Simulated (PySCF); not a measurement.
Gas-phase reaction: GaH₃.NH₃ + 6 F ⇌ GaF₃ + 3 HF + NH₃

Computed with PySCF (xtb for GFN2) and rigid-rotor harmonic-oscillator thermochemistry at 1 bar. † marks an energy on the PBE0/def2-TZVP geometry and frequencies; other levels use their own. MP2 freezes the core. 6-31G* has spherical d functions here. Open shells (unrestricted): F (multiplicity 2, electronic degeneracy 6); the rest are closed-shell singlets. GFN2 has no spin-polarisation term. Spin-orbit splitting is ignored; it lowers the true energy and changes the entropy of F. B3LYP is the form with VWN-RPA correlation. Ga: all electrons, no relativistic terms. Adducts (GaH₃.NH₃) have no counterpoise correction, and HF, PBE, BLYP, B3LYP and PBE0 lack dispersion. GaH₃.NH₃: computed as isolated molecules; such fragments, hydroxides, amides, oligomers or adducts are transient or little studied in the gas. MP2 isn't extrapolated to the basis-set limit; its ΔH°(298 K) is -2175.3 kJ in def2-SVP and -2344.6 kJ in def2-TZVPP. The harmonic model lacks anharmonicity and excited electronic states, which grow with temperature; levels with a mode under 35 cm⁻¹ are left out. Soft modes under 120 cm⁻¹ make the harmonic entropy rough for GaH₃.NH₃.

ΔH° and ΔS° at 298 K: B3LYP/6-31G* -2019 kJ, -240 J/K; GFN2-xTB -1979 kJ, -226 J/K; HF/def2-TZVP† -1430 kJ, -241 J/K; MP2/def2-SVP† -2175 kJ, -241 J/K.

**Question.** With the heat capacities included, give log10 K (1 bar) at 800, 1000, 1200, 2000, 2500 K from B3LYP/6-31G*, GFN2-xTB, HF/def2-TZVP†, MP2/def2-SVP†.

**Answer.** 
```tsv
T (K)	B3LYP/6-31G*	GFN2-xTB	HF/def2-TZVP†	MP2/def2-SVP†
800	118.8	117.0	80.4	129.1
1000	92.3	90.9	61.5	100.4
1200	74.5	73.5	48.8	81.3
2000	38.6	38.3	23.2	42.7
2500	27.7	27.6	15.4	31.0
```
